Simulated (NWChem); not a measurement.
Species: CH3CuFO, doublet; SMILES C[O][Cu][F]

```xyz
7

Cu     0.0844    -0.4484     0.0000
F     -0.2035    -2.1575     0.0000
O      0.4432     1.2646     0.0000
C     -0.3804     2.3726     0.0000
H     -1.0458     2.3828     0.8862
H      0.2115     3.3043     0.0000
H     -1.0458     2.3828    -0.8862
```
Atoms are numbered in this order, from 1.

Computed with NWChem. Spin-unrestricted. Geometry: optimised at PBE0/def2-SVP, spin-unrestricted. Not confirmed as a minimum by frequencies. The spin multiplicity was typed, not searched, and may not be the lowest. No stability test was run on the SCF state. Total energies compare along this basis series because the functional is fixed.

```tsv
level	basis functions	energy (Ha)	highest occupied level (eV)	lowest empty minus highest occupied level, either spin (eV)	dipole (D)	<S²>
B3LYP/def2-SVP	88	-1855.1248	-7.60	2.78	3.80	0.755
B3LYP/def2-SVPD	124	-1855.1641	-8.04	2.81	4.21	0.756
B3LYP/def2-TZVP	156	-1855.6409	-7.99	2.86	4.14	0.756
B3LYP/def2-TZVPP	199	-1855.6458	-8.00	2.88	4.03	0.757
```
